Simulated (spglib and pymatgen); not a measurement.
ZrNbB₄ in P6/mmm

Space group P6/mmm (No. 191); a = b = 3.138 Å, c = 6.886 Å, α = β = 90.00°, γ = 120.00°

| atom | site | symmetry | x | y | z |
|---|---|---|---|---|---|
| Zr | 1b | 6/mmm | 0.0000 | 0.0000 | 0.5000 |
| Nb | 1a | 6/mmm | 0.0000 | 0.0000 | 0.0000 |
| B | 4h | 3m. | 0.3333 | 0.6667 | 0.2426 |

### Question
Do the factor-group analysis of the Γ-point phonons.

### Answer
Point group 6/mmm, 6 atoms in the primitive cell, 18 modes. Γ = A1g + B1g + E1g + E2g + 3A2u + B2u + 3E1u + E2u. Acoustic: A2u + E1u. IR active: 2A2u + 2E1u. Raman active: A1g + E1g + E2g. Silent: B1g + B2u + E2u. (Labels as in phonopy's character tables, standard setting.)

Coordinates from mp-1215211 of the Materials Project (computed, not measured). By spglib and pymatgen, symprec 0.01 Å.
